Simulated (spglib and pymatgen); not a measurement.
**K$_{2}$AgMoF$_{6}$ in Fm-3m**

Space group Fm-3m (No. 225); a = 8.9564 Å, b = 8.9564 Å, c = 8.9564 Å, α = 90.00°, β = 90.00°, γ = 90.00°

```csv
atom,site,symmetry,x,y,z
K,8c,-43m,0.2500,0.2500,0.2500
Ag,4b,m-3m,0.5000,0.5000,0.5000
Mo,4a,m-3m,0.0000,0.0000,0.0000
F,24e,4m.m,0.0000,0.0000,0.2313
```

Do the factor-group analysis of the Γ-point phonons.

Point group m-3m, 10 atoms in the primitive cell, 30 modes. Γ = A1g + Eg + T1g + 2T2g + 5T1u + T2u. Acoustic: T1u. IR active: 4T1u. Raman active: A1g + Eg + 2T2g. Silent: T1g + T2u. (Labels as in phonopy's character tables, standard setting.)

Can this crystal be polar, piezoelectric or chiral, and how many independent tensor components has it?


| Item | Value |
|---|---|
| Point group | m-3m |
| Centre of inversion | yes |
| Chiral (Sohncke) group | no |
| Spontaneous polarisation | forbidden |
| Dielectric tensor | 1 independent; non-zero ε11, ε22, ε33 |
| Piezoelectric tensor | all zero |
| Elastic tensor | 3 independent; non-zero C11, C12, C13, C22, C23, C33, C44, C55, C66 |

(Cartesian frame: a along x, b in the xy plane; Voigt indices.)

Coordinates from mp-1110842 of the Materials Project (computed, not measured). (spglib and pymatgen; tolerance 0.01 Å.)
